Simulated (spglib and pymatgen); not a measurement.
Input:

```xyz
10
Lattice="0.0000 4.6213 4.6213 4.6213 0.0000 4.6213 4.6213 4.6213 0.0000" Properties=species:S:1:pos:R:3 pbc="T T T"
K      4.6213     4.6213     4.6213
Rb     6.9320     6.9320     6.9320
Rb     2.3107     2.3107     2.3107
As     0.0000     0.0000     0.0000
F      2.0729     4.6213     4.6213
F      7.1698     4.6213     4.6213
F      4.6213     2.0729     4.6213
F      4.6213     7.1698     4.6213
F      4.6213     4.6213     2.0729
F      4.6213     4.6213     7.1698
```

Task: What is the symmetry of this crystal? Give space group, standard cell and sites.

Result: Cubic, point group m-3m, Pearson symbol cF40; the primitive cell holds 10 atoms. Sites, in one of the equivalent choices of origin:

Space group Fm-3m (No. 225); a = 9.2427 Å, b = 9.2427 Å, c = 9.2427 Å, α = 90.00°, β = 90.00°, γ = 90.00°

| atom | site | symmetry | x | y | z |
|---|---|---|---|---|---|
| K | 4b | m-3m | 0.5000 | 0.5000 | 0.5000 |
| Rb | 8c | -43m | 0.2500 | 0.2500 | 0.2500 |
| As | 4a | m-3m | 0.0000 | 0.0000 | 0.0000 |
| F | 24e | 4m.m | 0.0000 | 0.0000 | 0.2243 |

Coordinates from mp-1113892 of the Materials Project (computed, not measured). Analysis: spglib and pymatgen, 0.01 Å.
